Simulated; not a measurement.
# Convergence of a linear-scaling basis for twisted 1T-SnS2/1T-ZrS2 bilayer, 38.21° (42 atoms), part 3 of 3

Aim: test how closely localised support functions follow the reference on twisted 1T-SnS2/1T-ZrS2 bilayer, 38.21° (42 atoms), and at what cost. A setting counts as converged where the r.m.s. difference of forces stays under 1 % of the r.m.s. force.

Kohn-Sham DFT, PBE+D4, PAW (set soft_2), plane waves.

The cell: 7 Sn, 28 S and 7 Zr. Beside vacuum, support functions can miss their usual error bounds without a warning.

So far. Step 11 (Support functions medium, radius 6.47 Å): Forces differ from the reference by 0.75 meV/Å r.m.s., 0.68 % of their size, within a tolerance of 1 %; the energy by -0.76 meV/atom. It took 7.7 min and 16 cycles; the reference's time can't be set against it, since the two runs asked for unlike analyses. The two runs also began from different starting densities, which bears on cycles and time.

## (13) Cost against change

Differences are against the plane-wave reference (Kohn-Sham DFT, PBE+D4, PAW (set soft_2), plane waves), whose r.m.s. force component is 0.109 eV/Å. Energies are set beside the reference only for runs with its functional, potentials and electron count. Times are for 4 threads of Arm Neoverse V2, shared host. The reference's time includes the DOS and grids, which some other runs skip.

| run | Δ force, r.m.s. (meV/Å) | share of r.m.s. force (%) | Δ energy (meV/atom) | Δ gap (eV) | cycles | time | host memory (GiB) |
| --- | --- | --- | --- | --- | --- | --- | --- |
| reference | - | - | - | - | 9 | 2.2 min | 6.2 |
| support functions medium | 0.605 | 0.553 | -0.754 | 1.0e-4 | 16 | 2.8 min | 3.5 |
| support functions low | 0.656 | 0.601 | -0.755 | 1.0e-4 | 15 | 2.5 min | 3.4 |
| support functions high | 0.659 | 0.604 | -0.720 | 1.0e-4 | 20 | 6.4 min | 5.5 |
| support functions medium, radius 4.18 Å | 0.612 | 0.560 | -0.751 | 1.0e-4 | 16 | 2.5 min | 3.4 |
| support functions medium, radius 4.53 Å | 0.672 | 0.615 | -0.758 | 1.0e-4 | 16 | 2.6 min | 3.7 |
| support functions medium, radius 4.83 Å | 0.7 | 0.641 | -0.758 | 1.0e-4 | 16 | 2.9 min | 3.9 |
| support functions medium, radius 5.17 Å | 0.713 | 0.653 | -0.758 | 2.0e-4 | 16 | 3.4 min | 4.3 |
| support functions medium, radius 5.82 Å | 0.751 | 0.688 | -0.759 | 2.0e-4 | 16 | 5.4 min | 5.1 |
| support functions medium, radius 6.47 Å | 0.748 | 0.684 | -0.759 | 2.0e-4 | 16 | 7.7 min | 5.9 |
| hamiltonian.hubbard.double_counting = "fll" and hamiltonian.hubbard.sites = [{"species": "Zr", "l": "d", "u_eff": 4.0}] | 80.7 | 73.8 | - | 0.256 | 12 | 2.5 min | 5.7 |

## (14) What the reference run shows

The comparisons rest on this run, so its electronic structure is set out here.

Length of the force by element:

| element | coordination | atoms | mean length of the force (eV/Å) | spread | least | most |
| --- | --- | --- | --- | --- | --- | --- |
| S | all | 28 | 0.156 | 0.0711 | 0.031 | 0.369 |
| Sn | all | 7 | 0.175 | 0.0538 | 0.119 | 0.274 |
| Zr | all | 7 | 0.242 | 0.0741 | 0.141 | 0.349 |

Intrinsic-atomic-orbital charges by element:

| element | coordination | atoms | mean charge (e) | spread | least | most |
| --- | --- | --- | --- | --- | --- | --- |
| S | all | 28 | -0.386 | 0.0069 | -0.399 | -0.372 |
| Sn | all | 7 | 0.77 | 0.0016 | 0.767 | 0.772 |
| Zr | all | 7 | 0.776 | 0.0047 | 0.768 | 0.783 |

By region:

| region | atoms | mean length of the force (eV/Å) | net charge (e) |
| --- | --- | --- | --- |
| layer 1 | 21 | 0.153 | 0.02 |
| layer 2 | 21 | 0.194 | -0.02 |

Density of states as counts of states in windows of 1 eV (from the Fermi level), total and the larger projections:

| from (eV) | to (eV) | total | S p | layer 2 | layer 1 | Zr d | Sn s | Sn p |
| --- | --- | --- | --- | --- | --- | --- | --- | --- |
| -10 | -8 | 0.0 | 0.0 | 0.0 | 0.0 | 0.0 | 0.0 | 0.0 |
| -8 | -7 | 4.0 | 1.5 | 0.0 | 4.0 | 0.0 | 2.2 | 0.0 |
| -7 | -6 | 5.8 | 2.1 | 0.0 | 5.8 | 0.0 | 2.7 | 0.0 |
| -6 | -5 | 4.2 | 1.7 | 0.0 | 4.1 | 0.0 | 1.3 | 0.0 |
| -5 | -4 | 10.9 | 6.8 | 2.3 | 8.5 | 0.6 | 0.0 | 2.7 |
| -4 | -3 | 31.4 | 21.4 | 20.9 | 10.2 | 4.9 | 0.1 | 2.5 |
| -3 | -2 | 44.3 | 31.6 | 28.3 | 15.6 | 7.5 | 0.1 | 3.1 |
| -2 | -1 | 34.9 | 30.2 | 18.4 | 16.1 | 2.3 | 0.1 | 1.0 |
| -1 | 0 | 32.2 | 30.2 | 13.0 | 18.9 | 1.0 | 0.0 | 0.3 |
| 0 | 1 | 0.2 | 0.2 | 0.2 | 0.0 | 0.0 | 0.0 | 0.0 |
| 1 | 2 | 16.5 | 4.8 | 11.5 | 4.4 | 8.9 | 1.7 | 0.1 |
| 2 | 3 | 21.1 | 7.9 | 11.4 | 9.0 | 8.6 | 3.3 | 0.3 |
| 3 | 4 | 18.6 | 2.5 | 17.9 | 0.3 | 15.1 | 0.0 | 0.2 |

With fixed occupations the program's Fermi level is the highest filled level; weight inside the gap is the broadening of levels at its edges.

Between -26 and -10 eV lie 126 more states.

The stored curve holds about 294 of the 350 electrons; the rest, give or take the few that broadening carries across the Fermi level, lie in deeper levels below its range.

The levels nearest the highest filled one (over half full), pooled over k-points and spins:

| level less the highest filled one (eV) | occupation |
| --- | --- |
| -0.329 | 2 |
| -0.322 | 2 |
| -0.300 | 2 |
| -0.279 | 2 |
| -0.0022 | 2 |
| 0 | 2 |
| 1.22 | 0 |
| 1.22 | 0 |
| 1.22 | 0 |
| 1.30 | 0 |
| 1.30 | 0 |
| 1.31 | 0 |

Planar average of the electrostatic potential energy along the normal, with the Fermi level as zero, after a running mean with a triangular window 4 Å wide at its base:

| height (Å) | potential energy (eV) |
| --- | --- |
| 0.0 | 6.40 |
| 0.7 | 6.40 |
| 1.4 | 6.40 |
| 2.1 | 6.39 |
| 2.8 | 6.39 |
| 3.6 | 6.39 |
| 4.3 | 6.38 |
| 5.0 | 6.32 |
| 5.7 | 5.88 |
| 6.4 | 4.37 |
| 7.1 | 1.72 |
| 7.8 | -1.17 |
| 8.5 | -2.98 |
| 9.2 | -3.61 |
| 10.1 | -3.45 |
| 10.8 | -2.30 |
| 11.5 | 0.02 |
| 12.2 | 2.36 |
| 12.9 | 2.69 |
| 13.6 | 0.50 |
| 14.3 | -3.35 |
| 15.0 | -6.54 |
| 15.8 | -8.09 |
| 16.5 | -6.38 |
| 17.2 | -3.09 |
| 17.9 | 0.95 |
| 18.6 | 4.00 |
| 19.3 | 5.74 |
| 20.0 | 6.33 |
| 20.7 | 6.41 |
| 21.4 | 6.41 |
| 22.2 | 6.41 |
| 22.9 | 6.41 |
| 23.6 | 6.41 |
| 24.3 | 6.40 |
| 25.0 | 6.40 |

Electrostatic potential energy in the cb plane at fractional x = 0.120, with atoms of Sn and S and Zr within 0.2 Å of it. With pseudopotentials it is smooth inside the atoms' cores, unlike the true potential.

Ten even steps from '0' (-31 eV) to '9' (6 eV), each cell a mean:
```
78778888999999999887777656899999999999999999
88888877789999999988885101699999999999999999
99888631479999999999883000489999999999999999
98888500279999999998885001699999999999999999
98888632479999999887777656899999999999999999
88888877899999998753236789999999999999999999
68888889999999998620002689999999999999999999
16888999999999998500000589999999999999999999
04899999999999998510001689999999999999999999
05889999999999998741014789999999999999999999
57778899999999876776567899999999999999999999
76445789999999621368888999999999999999999999
64674478999998400058899999999999999999999999
45998368999998500158889999999999999999999999
54897378999999753577788999999999999999999999
74443588999999988877778889999999999999999999
87656778899999999877677777999999999999999999
88888743589999999887777546899999999999999999
99888500279999999888887546899999999999999999
98888510279999988888888778999999999999999999
88777755689999865688888899999999999999999999
87556788899999753577788999999999999999999999
76545789999999876677778899999999999999999999
77666889999999988877778889999999999999999999
```
Columns run along c (16.0 Å, from fractional 0.34 to 0.97 of the cell; values clipped at the 3rd and 97th percentile), rows up along b (9.7 Å). Atoms in or near the plane, at fractional coordinates: Sn at (0.38, 0.43), Zr at (0.62, 0.67).

Valence density in the cb plane at fractional x = 0.120, with atoms of Sn and S and Zr within 0.2 Å of it. It is the smooth field of the valence electrons, not physical close to the nuclei.

Ten steps, logarithmic in the rise over the least value, from '0' (0 e/Å³) to '9' (11 e/Å³), each cell a mean:
```
00000000000000000123333222222110000011111123
00000000000000000012222112233321000000111123
00000000000000000001111112344432100000011124
00000000000000000000011112345542100001111123
00000000000000000000111112344432100001111223
00000000000000000011222222233321000001123554
00000000000000000123443221111110000001146776
00000000000000000244554321100000000001157777
00000000000000001245344321000000000001247776
00000000000000000245454321000000000012235664
00000000000000000134444321111000000133333322
00000000000000000012333344211000001344543211
00000000000000000001124677521100002345543211
00000000000000000000125899631000001345543211
00000000000000000000124798631100001234443211
00000000000000000001123565422110000122322222
00000000000000000001122233333221000011111223
00000000000000000001111112344432100001111223
00000000000000000001111112345442100011111123
00000000000000000000011112345442100123322122
00000000000000000000111122344432001234432211
00000000000000000001122233332211001234443211
00000000000000000012233333221100001234433221
00000000000000000123333332211100000122322222
```
Columns run along c (16.0 Å, from fractional 0.03 to 0.66 of the cell), rows up along b (9.7 Å). Atoms in or near the plane, at fractional coordinates: Sn at (0.38, 0.43), S at (0.32, 0.62), Zr at (0.62, 0.67).

Mean intrinsic-atomic-orbital charges: S -0.39, Sn +0.77, Zr +0.78 e. The largest share in the top eV of filled states is S p (95 % of the projected weight), and in the lowest eV of empty states Zr d (52 % of the projected weight). The potential stands 6.41 eV above the highest filled level over the upper face and 6.39 eV under the lower one, a reading of the ionisation potential at this level, but a rough one: there is no dipole correction, and the values are taken inside the vacuum, not at the faces.

## (15) Local order

These statistics describe the geometry on which the runs were made.

Normalised to the volume that the atoms fill. g(r), total and by pair (bins of 0.2 Å):

| r (Å) | total | S-S | S-Sn | S-Zr | Sn-Sn | Sn-Zr | Zr-Zr |
| --- | --- | --- | --- | --- | --- | --- | --- |
| 2.50 | 5.00 | 0.00 | 10.85 | 11.75 | 0.00 | 0.00 | 0.00 |
| 2.70 | 0.18 | 0.00 | 0.80 | 0.00 | 0.00 | 0.00 | 0.00 |
| 2.90 | 0.00 | 0.00 | 0.00 | 0.00 | 0.00 | 0.00 | 0.00 |
| 3.10 | 0.00 | 0.00 | 0.00 | 0.00 | 0.00 | 0.00 | 0.00 |
| 3.30 | 0.04 | 0.08 | 0.00 | 0.00 | 0.00 | 0.00 | 0.00 |
| 3.50 | 0.42 | 0.95 | 0.00 | 0.00 | 0.00 | 0.00 | 0.00 |
| 3.70 | 4.94 | 8.23 | 0.00 | 0.00 | 23.10 | 0.00 | 23.15 |
| 3.90 | 0.08 | 0.18 | 0.00 | 0.00 | 0.00 | 0.00 | 0.00 |
| 4.10 | 0.05 | 0.11 | 0.00 | 0.00 | 0.00 | 0.00 | 0.00 |
| 4.30 | 0.11 | 0.25 | 0.00 | 0.00 | 0.00 | 0.00 | 0.00 |
| 4.50 | 1.78 | 0.13 | 3.87 | 3.87 | 0.00 | 0.00 | 0.00 |
| 4.70 | 0.09 | 0.13 | 0.00 | 0.16 | 0.00 | 0.00 | 0.00 |
| 4.90 | 0.16 | 0.12 | 0.31 | 0.15 | 0.00 | 0.00 | 0.00 |
| 5.10 | 0.87 | 1.64 | 0.28 | 0.35 | 0.00 | 0.00 | 0.00 |
| 5.30 | 0.22 | 0.13 | 0.39 | 0.32 | 0.00 | 0.00 | 0.00 |
| 5.50 | 0.04 | 0.09 | 0.00 | 0.00 | 0.00 | 0.00 | 0.00 |
| 5.70 | 2.26 | 0.17 | 4.76 | 5.04 | 0.00 | 0.00 | 0.00 |
| 5.90 | 0.21 | 0.08 | 0.54 | 0.27 | 0.00 | 0.00 | 0.00 |
| 6.10 | 0.14 | 0.12 | 0.20 | 0.20 | 0.00 | 0.00 | 0.00 |
| 6.30 | 2.44 | 4.18 | 0.23 | 0.23 | 7.72 | 0.92 | 7.70 |
| 6.50 | 0.27 | 0.26 | 0.26 | 0.31 | 0.00 | 0.53 | 0.00 |
| 6.70 | 0.33 | 0.43 | 0.16 | 0.20 | 0.00 | 0.99 | 0.00 |
| 6.90 | 0.18 | 0.23 | 0.12 | 0.04 | 0.00 | 0.78 | 0.00 |
| 7.10 | 0.28 | 0.31 | 0.18 | 0.26 | 0.00 | 0.88 | 0.00 |
| 7.30 | 1.28 | 1.77 | 0.31 | 0.24 | 5.78 | 0.82 | 5.78 |
| 7.50 | 0.20 | 0.21 | 0.16 | 0.16 | 0.00 | 0.53 | 0.00 |
| 7.70 | 1.50 | 0.36 | 2.91 | 2.85 | 0.00 | 1.11 | 0.00 |
| 7.90 | 0.20 | 0.18 | 0.21 | 0.24 | 0.00 | 0.47 | 0.00 |

Bonds by pair of elements; cutoffs follow the first minimum of g(r), held within bounds set by covalent radii, and pairs that aren't listed don't count as bonded:

| pair A-B | cutoff (Å) | bonds | mean length (Å) | spread (Å) | shortest (Å) | B about A | A about B |
| --- | --- | --- | --- | --- | --- | --- | --- |
| S-Sn | 3.02 | 42 | 2.58 | 0.014 | 2.56 | 1.5 | 6 |
| S-Zr | 3.28 | 42 | 2.57 | 0.015 | 2.54 | 1.5 | 6 |

How many atoms have how many bonded neighbours:

| element | mean | 3 | 6 |
| --- | --- | --- | --- |
| S | 3 | 28 | 0 |
| Sn | 6 | 0 | 7 |
| Zr | 6 | 0 | 7 |

By these cutoffs all S atoms have 3, all Sn atoms have 6 and all Zr atoms have 6 bonded neighbours.

Local excerpt of 14 atoms (numbers count through the whole input) about S5, which bears the longest force; x, y, z are measured from there.

| atom | x | y | z | distance (Å) | bonds | intrinsic-atomic-orbital charge (e) | Fx | Fy | Fz (eV/Å) |
| --- | --- | --- | --- | --- | --- | --- | --- | --- | --- |
| S5 | 0.00 | 0.00 | 0.00 | 0.00 | 3 | -0.38 | 0.001 | 0.104 | 0.354 |
| Sn4 | -0.69 | -1.99 | -1.46 | 2.56 | 6 | 0.77 | -0.101 | 0.077 | 0.048 |
| Sn13 | 2.07 | 0.44 | -1.45 | 2.56 | 6 | 0.77 | 0.063 | -0.218 | -0.064 |
| Sn7 | -1.38 | 1.61 | -1.45 | 2.57 | 6 | 0.77 | -0.069 | 0.135 | 0.035 |
| S6 | 1.37 | -1.56 | -2.93 | 3.59 | 3 | -0.39 | 0.119 | -0.066 | -0.072 |
| S21 | -2.06 | -0.37 | -2.93 | 3.60 | 3 | -0.39 | -0.133 | -0.052 | -0.061 |
| S9 | 0.68 | 2.01 | -2.93 | 3.62 | 3 | -0.38 | 0.034 | 0.046 | -0.145 |
| S2 | 0.67 | -3.57 | 0.03 | 3.63 | 3 | -0.38 | 0.003 | 0.005 | 0.030 |
| S17 | -2.77 | -2.36 | 0.04 | 3.64 | 3 | -0.39 | 0.025 | -0.084 | -0.112 |
| S11 | 3.45 | -1.19 | 0.01 | 3.65 | 3 | -0.38 | 0.004 | 0.140 | 0.143 |
| S14 | 2.75 | 2.41 | 0.03 | 3.66 | 3 | -0.38 | 0.057 | 0.024 | -0.039 |
| S20 | -3.45 | 1.23 | 0.03 | 3.66 | 3 | -0.38 | -0.010 | -0.022 | 0.071 |
| S8 | -0.70 | 3.63 | 0.02 | 3.70 | 3 | -0.39 | 0.052 | -0.159 | 0.113 |
| S24 | -0.72 | 1.63 | 3.30 | 3.76 | 3 | -0.40 | 0.108 | 0.125 | 0.155 |

The column of bonds counts only the pairs S-Sn within 3.02 Å, S-Zr within 3.28 Å; other neighbours, such as metal atoms beside each other in a compound, aren't counted, and periodic images can show an atom twice.

## (16) Outcome

| Item | Value |
| --- | --- |
| free energy per atom | -2303.9439 eV/atom |
| r.m.s. force component | 0.1092 eV/Å |
| gap (highest filled to lowest empty level) | 1.216 eV |
| potential in mid-vacuum, over the Fermi level | 6.401 eV |
| wall time of the 11 DFT runs | 41 min |

In words: Against plane waves at 420 eV, the forces differ by 0.60 meV/Å (0.55 %) with support functions medium. Differences between support functions and plane waves include what basis error the plane-wave run still has. The force difference hardly changes among these support-function runs, which points to the basis of the plane-wave reference as its main source. As the radius goes from 4.18 to 6.47 Å, the force difference goes from 0.61 to 0.75 meV/Å, and the time from 2.5 min to 7.7 min.

The highest filled and lowest empty levels differ by 1.22 eV (on the run's k-points); a semilocal functional narrows such gaps, while the missing spin–orbit coupling widens them for these heavy elements, so the errors pull opposite ways. The potential stands 6.41 eV above the highest filled level over the upper face and 6.39 eV under the lower one, a reading of the ionisation potential at this level, but a rough one: there is no dipole correction, and the values are taken inside the vacuum, not at the faces. By these cutoffs all S atoms have 3, all Sn atoms have 6 and all Zr atoms have 6 bonded neighbours.

What to keep in mind: The geometry was built by rule, was displaced at random and isn't relaxed at this level: its force components are 0.11 eV/Å r.m.s.

[Logs are printed without paths, hosts, clocks, repeated set-up lines and the standing remarks that a program may print on its own settings, such as how far it seeks lower states.]

[Hosts, paths, dates, database ids (printed as entryN), source tags and the programs' standing remarks are cut or masked in the printed files.]
